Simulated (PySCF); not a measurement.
# Worked example: oscillator strength and radiative lifetime

GeHF2Br, SMILES [F][GeH]([F])[Br].

Geometry optimised at B3LYP-D3(BJ)/def2-SVP. The structure was generated by enumeration, and PubChem lists no compound with its InChIKey, so it may never have been made.

TDDFT-B3LYP/def2-SVPD run with PySCF puts the first singlet state with f over 0.02 at 7.73 eV (vertical), with the transition dipole (-0.323, 0.159, 0.000) in atomic units.

Question: Find the oscillator strength, the wavelength and the radiative lifetime that this transition would have in vacuum if emission retraced absorption.

Answer: 
|μ|² = 0.1296 au, so |μ| = 0.92 D. ΔE = 7.73/27.211 = 0.2841 hartree. f = (2/3) ΔE |μ|² = 0.025 (the program prints 0.025).
λ = 1239.84/7.73 = 160 nm; ν = 62347 cm⁻¹.
Einstein's coefficient A = 0.6670 ν² f s⁻¹ (ν in cm⁻¹) = 6.4e7 s⁻¹, so τ = 1/A = 16 ns. This state is S5; the lower singlets have f = 0.015, 0.009, 0.001, 0.008. The figure is the radiative limit of this one transition; relaxation, internal conversion, crossing to triplets and a medium change what is measured.
